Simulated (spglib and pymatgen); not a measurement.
Film: TmInPt, P-62m (No. 189), a = b = 7.5889 Å, c = 3.7917 Å, α = β = 90.00°, γ = 120.00°.

Substrate: InP, F-43m (No. 216), a = b = c = 5.9039 Å, α = β = γ = 90.00°; face (001).

Task: Find a small coincidence cell for low-index faces of TmInPt on InP (001), and its misfit.

Result: One answer among several that fit: lattice matching after Zur and McGill, cells up to 250 Å², about 3 % in length and 1 % in angle, strain as put on the film; geometry alone, chemistry at the interface ignored.

```tsv
film face	film meshes	substrate meshes	area (Å²)	side 1 (Å)	side 2 (Å)	angle (°)	strain 1 (%)	strain 2 (%)
(001)	none	–	–	–	–	–	–	–
(100)	5	8	139.4	8.35	16.70	90.0	-1.6	-1.5
(110)	5	14	244.0	15.05	17.21	70.3	-0.8	-1.0
(101)	4	13	226.6	15.05	15.05	90.0	-0.8	-0.8
```

InP: Structure: Materials Project mp-20351, relaxed with DFT.

The structure is the DFT-relaxed one (GGA, GGA+U or r2SCAN) of Materials Project entry mp-20103. Worked out with spglib and pymatgen to 0.01 Å.
